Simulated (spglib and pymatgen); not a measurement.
TaNbAl6 in P4/mmm

Space group P4/mmm (No. 123); a = b = 3.834 Å, c = 8.536 Å, α = β = γ = 90.00°

```tsv
atom	site	symmetry	x	y	z
Ta	1d	4/mmm	0.5000	0.5000	0.5000
Al	1c	4/mmm	0.5000	0.5000	0.0000
Al	1b	4/mmm	0.0000	0.0000	0.5000
Al	4i	2mm.	0.0000	0.5000	0.2511
Nb	1a	4/mmm	0.0000	0.0000	0.0000
```

The cell is strained by +3 % along [111]; perpendicular directions and fractional coordinates are kept.

Give the symmetry of the changed crystal and its independent sites.

Monoclinic, point group 2/m (order 4, from 16), Pearson symbol mS16. (No energy is implied.) Sites in one of the equivalent settings:

Space group C2/m (No. 12); a = 5.4690 Å, b = 5.4217 Å, c = 8.7188 Å, α = γ = 90.00°, β = 91.53°

```json
[
 {"atom": "Ta", "site": "2d", "symmetry": "2/m", "x": "0.0000", "y": "0.5000", "z": "0.5000"},
 {"atom": "Al", "site": "2b", "symmetry": "2/m", "x": "0.0000", "y": "0.5000", "z": "0.0000"},
 {"atom": "Al", "site": "2c", "symmetry": "2/m", "x": "0.5000", "y": "0.5000", "z": "0.5000"},
 {"atom": "Al", "site": "8j", "symmetry": "1", "x": "0.2500", "y": "0.2500", "z": "0.2511"},
 {"atom": "Nb", "site": "2a", "symmetry": "2/m", "x": "0.0000", "y": "0.0000", "z": "0.0000"}
]
```

The structure is the DFT-relaxed one (GGA, GGA+U or r2SCAN) of Materials Project entry mp-1217893. Worked out with spglib and pymatgen to 0.01 Å.
